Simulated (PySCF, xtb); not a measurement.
FH₃MoN₂S, SMILES [NH]=[Mo](=[S])([NH2])[F], multiplicity 1.

GFN2-xTB (xtb) at its own geometry gives an orbital gap of 2.58 eV and a dipole moment of 5.22 D.

Geometry: PBE0-D3(BJ)/def2-SVP. The multiplicity is an assumed one; no other spin state was optimised. The structure was generated by enumeration; whether it is a known compound was not checked. The def2 effective core potentials stand for the cores of Mo; spin–orbit coupling is left out. One conformer was computed; it need not be the lowest.

Task: What does B3LYP/def2-TZVP in PySCF give? (An estimate is asked for; the answer gives what the named calculation found.)

Result: gap 4.71 eV (levels -7.29 and -2.58 eV), dipole 3.38 D.
